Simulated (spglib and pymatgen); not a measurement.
**NaTaO3 in Cmcm**

Space group Cmcm (No. 63); a = 7.7255 Å, b = 7.8077 Å, c = 7.8203 Å, α = β = γ = 90.00°

```tsv
atom	site	symmetry	x	y	z
Na	4c	m2m	0.0000	0.0118	0.2500
Na	4c	m2m	0.0000	0.5024	0.2500
Ta	8d	-1	0.2500	0.2500	0.0000
O	8g	..m	0.2084	0.2435	0.2500
O	8f	m..	0.0000	0.2084	0.5404
O	8e	2..	0.2935	0.0000	0.0000
```

### Question
Do the factor-group analysis of the Γ-point phonons.

### Answer
Point group mmm, 20 atoms in the primitive cell, 60 modes. Γ = 7Ag + 7B1g + 4B2g + 6B3g + 6Au + 10B1u + 11B2u + 9B3u. Acoustic: B1u + B2u + B3u. IR active: 9B1u + 10B2u + 8B3u. Raman active: 7Ag + 7B1g + 4B2g + 6B3g. Silent: 6Au. (Labels as in phonopy's character tables, standard setting.)

Structure: Materials Project mp-4699, relaxed with DFT. (spglib and pymatgen; tolerance 0.01 Å.)
